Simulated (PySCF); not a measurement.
C4H5BO2, SMILES C=CB1OC=CO1. Geometry: ωB97X-D3(BJ)/def2-SVP. The structure was generated by enumeration, and PubChem lists no compound with its InChIKey, so it may never have been made. One conformer was computed; it need not be the lowest.

Task: Give the equilibrium geometry at ωB97X-D3(BJ)/def2-SVP (PySCF confirms it by a frequency run) as a Z-matrix, and its point group. (An estimate is asked for; the answer gives what the named calculation found.)

Result: This is not unique; one that fits is point group Cs.
```
B
O 1 1.3856
C 2 1.3752 1 105.68
C 3 1.3404 2 109.60 1 0.00
O 4 1.3745 3 109.64 2 0.00
H 3 1.0883 4 131.89 5 180.00
H 4 1.0884 3 131.86 6 0.00
C 1 1.5514 2 125.51 3 180.00
C 8 1.3397 1 121.94 2 180.00
H 9 1.0961 8 122.32 1 180.00
H 9 1.0963 10 116.62 8 180.00
H 8 1.0967 9 119.06 10 0.00
```
Charge 0, spin multiplicity 1.
